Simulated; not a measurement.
Relaxation of In(Me)3(NH3) (reference geometry (rough xTB geometry)). Method: PBE0/def2-TZVP with def2 ECPs, restricted as run.

Input for the program:
```yaml
crystal:
  periodic: [false, false, false]
  atoms:
    - { symbol: In, position_ang: [-0.3566, 0.1886, 0.3044] }
    - { symbol: C, position_ang: [0.1231, 2.3211, -0.1584] }
    - { symbol: H, position_ang: [0.9644, 2.3833, -0.8453] }
    - { symbol: H, position_ang: [0.3842, 2.8628, 0.7491] }
    - { symbol: H, position_ang: [-0.7296, 2.817, -0.6188] }
    - { symbol: C, position_ang: [0.4637, -0.7455, 2.159] }
    - { symbol: H, position_ang: [0.9308, 0.0021, 2.7987] }
    - { symbol: H, position_ang: [1.2085, -1.5014, 1.9138] }
    - { symbol: H, position_ang: [-0.3327, -1.2271, 2.7247] }
    - { symbol: C, position_ang: [-2.0489, -0.8082, -0.7597] }
    - { symbol: H, position_ang: [-2.8253, -0.0851, -1.003] }
    - { symbol: H, position_ang: [-2.4904, -1.587, -0.1398] }
    - { symbol: H, position_ang: [-1.7078, -1.2623, -1.6871] }
    - { symbol: N, position_ang: [1.4143, -0.7418, -1.1988] }
    - { symbol: H, position_ang: [1.5339, -1.7375, -1.0447] }
    - { symbol: H, position_ang: [2.3017, -0.2824, -1.0224] }
    - { symbol: H, position_ang: [1.1667, -0.5966, -2.1717] }
basis:
  gaussian: { orbitals: def2-TZVP }
hamiltonian:
  xc: pbe0
magnetization:
  spin_polarized: false
relax:
  f_tol: 0.004
  max_steps: 150
  escape_saddle: false
```

Output:

```
[...]
integrals: 0.21 GiB planned
1704 factors; their error is unknown
mean field: 1.72 GiB planned
mean field -9966.99812972 eV, -366.2804253933 hartree, gradient 2.2e-5 eV, S^2 0.000000; 0 other end points of the search recorded, 0 dependent functions left out
the calculation of the forces begins
reference -9966.99817083 eV, -366.2804269040 hartree; 29, 29 occupied and 217, 217 virtual orbitals, 1704 factors
relax step  47: F+E_penalty+E_count = -9966.99812972 eV  Δ(F+E_penalty+E_count) = +8.231e-4 eV  max|allowed force component| = 5.311e-2 eV/Å  Δτ_max = 0.0090 Å  (31 SCF iters, rejected (line search))
these checks for a lower state are left out or cut short: starts, cluster_reference, orbital_swaps, neighbouring_geometries, increment
integrals: 0.21 GiB planned
1704 factors; their error is unknown
mean field: 1.72 GiB planned
mean field -9966.99900302 eV, -366.2804574863 hartree, gradient 2.2e-5 eV, S^2 0.000000; 0 other end points of the search recorded, 0 dependent functions left out
the calculation of the forces begins
reference -9966.99904413 eV, -366.2804589972 hartree; 29, 29 occupied and 217, 217 virtual orbitals, 1704 factors
relax step  48: F+E_penalty+E_count = -9966.99900302 eV  Δ(F+E_penalty+E_count) = -5.023e-5 eV  max|allowed force component| = 3.465e-3 eV/Å  Δτ_max = 0.0044 Å  (31 SCF iters, accepted)
these checks for a lower state are left out or cut short: starts, cluster_reference, orbital_swaps, neighbouring_geometries, increment
integrals: 0.21 GiB planned
1704 factors; their error is unknown
mean field: 1.72 GiB planned
mean field evaluation 352: about -9966.9992 eV, gradient 3.7e-3 eV
mean field -9966.99916787 eV, -366.2804635445 hartree, gradient 2.2e-5 eV, S^2 0.000000; 0 other end points of the search recorded, 0 dependent functions left out
the calculation of the forces begins
reference -9966.99920898 eV, -366.2804650554 hartree; 29, 29 occupied and 217, 217 virtual orbitals, 1704 factors
relax step  49: F+E_penalty+E_count = -9966.99916787 eV  Δ(F+E_penalty+E_count) = -1.649e-4 eV  max|allowed force component| = 1.575e-2 eV/Å  Δτ_max = 0.0342 Å  (29 SCF iters, accepted)
these checks for a lower state are left out or cut short: starts, cluster_reference, orbital_swaps, neighbouring_geometries, increment
integrals: 0.21 GiB planned
1704 factors; their error is unknown
mean field: 1.73 GiB planned
mean field -9966.99798568 eV, -366.2804200998 hartree, gradient 2.3e-5 eV, S^2 0.000000; 0 other end points of the search recorded, 0 dependent functions left out
the calculation of the forces begins
reference -9966.99802681 eV, -366.2804216115 hartree; 29, 29 occupied and 217, 217 virtual orbitals, 1704 factors
relax step  50: F+E_penalty+E_count = -9966.99798568 eV  Δ(F+E_penalty+E_count) = +1.182e-3 eV  max|allowed force component| = 1.625e-1 eV/Å  Δτ_max = 0.0844 Å  (29 SCF iters, rejected (line search))
these checks for a lower state are left out or cut short: starts, cluster_reference, orbital_swaps, neighbouring_geometries, increment
integrals: 0.21 GiB planned
1704 factors; their error is unknown
mean field: 1.73 GiB planned
mean field -9966.99926714 eV, -366.2804671926 hartree, gradient 2.2e-5 eV, S^2 0.000000; 0 other end points of the search recorded, 0 dependent functions left out
the calculation of the forces begins
reference -9966.99930825 eV, -366.2804687035 hartree; 29, 29 occupied and 217, 217 virtual orbitals, 1704 factors
relax step  51: F+E_penalty+E_count = -9966.99926714 eV  Δ(F+E_penalty+E_count) = -9.927e-5 eV  max|allowed force component| = 1.266e-2 eV/Å  Δτ_max = 0.0195 Å  (29 SCF iters, accepted)
these checks for a lower state are left out or cut short: starts, cluster_reference, orbital_swaps, neighbouring_geometries, increment
integrals: 0.21 GiB planned
1704 factors; their error is unknown
mean field: 1.72 GiB planned
mean field -9966.99898015 eV, -366.2804566459 hartree, gradient 2.3e-5 eV, S^2 0.000000; 0 other end points of the search recorded, 0 dependent functions left out
the calculation of the forces begins
reference -9966.99902127 eV, -366.2804581572 hartree; 29, 29 occupied and 217, 217 virtual orbitals, 1704 factors
relax step  52: F+E_penalty+E_count = -9966.99898015 eV  Δ(F+E_penalty+E_count) = +2.870e-4 eV  max|allowed force component| = 1.006e-1 eV/Å  Δτ_max = 0.0731 Å  (29 SCF iters, rejected (line search))
these checks for a lower state are left out or cut short: starts, cluster_reference, orbital_swaps, neighbouring_geometries, increment
integrals: 0.21 GiB planned
1704 factors; their error is unknown
mean field: 1.73 GiB planned
mean field -9966.99913279 eV, -366.2804622554 hartree, gradient 2.2e-5 eV, S^2 0.000000; 0 other end points of the search recorded, 0 dependent functions left out
the calculation of the forces begins
reference -9966.99917388 eV, -366.2804637654 hartree; 29, 29 occupied and 217, 217 virtual orbitals, 1704 factors
relax step  53: F+E_penalty+E_count = -9966.99913279 eV  Δ(F+E_penalty+E_count) = +1.343e-4 eV  max|allowed force component| = 6.534e-2 eV/Å  Δτ_max = 0.0033 Å  (31 SCF iters, rejected (line search))
these checks for a lower state are left out or cut short: starts, cluster_reference, orbital_swaps, neighbouring_geometries, increment
integrals: 0.21 GiB planned
1704 factors; their error is unknown
mean field: 1.73 GiB planned
mean field evaluation 384: about -9966.9730 eV, gradient 2.4e-4 eV
mean field -9966.99928063 eV, -366.2804676884 hartree, gradient 2.2e-5 eV, S^2 0.000000; 0 other end points of the search recorded, 0 dependent functions left out
the calculation of the forces begins
reference -9966.99932174 eV, -366.2804691992 hartree; 29, 29 occupied and 217, 217 virtual orbitals, 1704 factors
relax step  54: F+E_penalty+E_count = -9966.99928063 eV  Δ(F+E_penalty+E_count) = -1.349e-5 eV  max|allowed force component| = 4.116e-3 eV/Å  Δτ_max = 0.0016 Å  (31 SCF iters, accepted)
these checks for a lower state are left out or cut short: starts, cluster_reference, orbital_swaps, neighbouring_geometries, increment
integrals: 0.21 GiB planned
1704 factors; their error is unknown
mean field: 1.73 GiB planned
mean field -9966.99935139 eV, -366.2804702888 hartree, gradient 2.2e-5 eV, S^2 0.000000; 0 other end points of the search recorded, 0 dependent functions left out
the calculation of the forces begins
reference -9966.99939250 eV, -366.2804717997 hartree; 29, 29 occupied and 217, 217 virtual orbitals, 1704 factors
relax step  55: F+E_penalty+E_count = -9966.99935139 eV  Δ(F+E_penalty+E_count) = -7.076e-5 eV  max|allowed force component| = 1.388e-3 eV/Å  Δτ_max = 0.0148 Å  (30 SCF iters, accepted)
integrals: 0.21 GiB planned
1704 factors; their error is unknown
mean field: 1.73 GiB planned
mean field evaluation 416: about -9966.9994 eV, gradient 8.9e-4 eV
mean field -9966.99935139 eV, -366.2804702888 hartree, gradient 2.2e-5 eV, S^2 0.000000; 1 other end points of the search recorded, 0 dependent functions left out
the calculation of the forces begins
reference -9966.99939250 eV, -366.2804717997 hartree; 29, 29 occupied and 217, 217 virtual orbitals, 1704 factors
Total energy: -9966.99939250 eV, -366.2804717997 hartree
Atom 0 at    -0.313018     0.167765     0.269719 Å, force     0.000006    -0.000023    -0.000022 eV/Å
Atom 1 at     0.056646     2.260783    -0.214819 Å, force    -0.000078    -0.000077    -0.000038 eV/Å
Atom 2 at     1.085199     2.548682     0.017088 Å, force    -0.000095     0.000026    -0.000049 eV/Å
Atom 3 at    -0.603202     2.909102     0.367239 Å, force    -0.000178    -0.000108    -0.000116 eV/Å
Atom 4 at    -0.132007     2.466534    -1.271562 Å, force    -0.000038     0.000062    -0.000109 eV/Å
Atom 5 at     0.508883    -0.645509     2.117743 Å, force     0.000008     0.000110    -0.000046 eV/Å
Atom 6 at     1.507973    -0.250869     2.319518 Å, force     0.000071     0.000137    -0.000073 eV/Å
Atom 7 at     0.566606    -1.736397     2.082911 Å, force     0.000086     0.000084     0.000196 eV/Å
Atom 8 at    -0.125439    -0.378852     2.966883 Å, force     0.000044     0.000206    -0.000043 eV/Å
Atom 9 at    -1.998894    -0.847237    -0.668239 Å, force     0.000006    -0.000043     0.000116 eV/Å
Atom 10 at    -2.934236    -0.565262    -0.178203 Å, force     0.000070    -0.000114     0.000166 eV/Å
Atom 11 at    -1.904839    -1.933543    -0.592600 Å, force     0.000061    -0.000091     0.000047 eV/Å
Atom 12 at    -2.089334    -0.578883    -1.723891 Å, force    -0.000102    -0.000109     0.000087 eV/Å
Atom 13 at     1.403655    -0.752111    -1.209042 Å, force     0.000066     0.000001    -0.000060 eV/Å
Atom 14 at     1.056186    -1.565053    -1.704234 Å, force    -0.000479     0.000822    -0.001128 eV/Å
Atom 15 at     2.222317    -1.032591    -0.681839 Å, force    -0.000509    -0.001388     0.000205 eV/Å
Atom 16 at     1.693502    -0.066561    -1.896670 Å, force     0.001063     0.000504     0.000869 eV/Å
Dipole moment:     0.615189    -0.329612    -0.529869 e Å
```

Vibrations at the relaxed geometry, end of the output:

```
Atom 10 at    -2.934236    -0.565262    -0.178203 Å, force     0.000056    -0.000109     0.000174 eV/Å
Atom 11 at    -1.904839    -1.933543    -0.592600 Å, force     0.000059    -0.000074     0.000037 eV/Å
Atom 12 at    -2.089334    -0.578883    -1.723891 Å, force    -0.000134    -0.000080     0.000111 eV/Å
Atom 13 at     1.403655    -0.752111    -1.209043 Å, force     0.000034     0.000006    -0.000040 eV/Å
Atom 14 at     1.056186    -1.565053    -1.704234 Å, force    -0.000513     0.000840    -0.001150 eV/Å
Atom 15 at     2.222317    -1.032591    -0.681839 Å, force    -0.000515    -0.001388     0.000233 eV/Å
Atom 16 at     1.693502    -0.066560    -1.896670 Å, force     0.001065     0.000544     0.000870 eV/Å
Dipole moment:     0.615191    -0.329615    -0.529871 e Å
Vibrations: 29.93 69.62 70.70 71.12 90.12 90.13 113.94 113.99 125.22 240.88 445.17 445.23 470.85 492.45 492.48 620.13 642.52 642.58 697.80 713.36 713.37 1138.83 1183.00 1183.02 1188.06 1449.92 1449.94 1451.76 1458.36 1458.38 1458.45 1658.86 1658.87 3040.30 3040.31 3041.74 3125.74 3125.76 3126.30 3126.52 3126.87 3126.89 3500.54 3626.91 3626.92 cm⁻¹, zero-point energy 3.890863 eV
```

Outcome: the intended bonds are there, in a shape that is trigonal monopyramidal, N at the apex; minimum. Bonds are judged by distance (1.2 times the sum of covalent radii, 1.32 for bridging hydrogen, 1.5 where pieces are held stiffly; atoms across a flat four-ring of two O, N, S or halogen bridges, and doubly bridged s-block atoms, are not joined).
